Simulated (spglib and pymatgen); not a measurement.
Space group Pm-3m (No. 221); a = b = c = 4.909 Å, α = β = γ = 90.00°

```csv
atom,site,symmetry,x,y,z
Ce,3c,4/mm.m,0.0000,0.5000,0.5000
Al,1a,m-3m,0.0000,0.0000,0.0000
N,1b,m-3m,0.5000,0.5000,0.5000
```

List all atoms of the conventional cell.

5 atoms, in fractional coordinates:

```
atom       x       y       z
----  ------  ------  ------
Ce    0.0000  0.5000  0.5000
Ce    0.5000  0.0000  0.5000
Ce    0.5000  0.5000  0.0000
Al    0.0000  0.0000  0.0000
N     0.5000  0.5000  0.5000
```

Coordinates from mp-10881 of the Materials Project (computed, not measured). (spglib and pymatgen; tolerance 0.01 Å.)
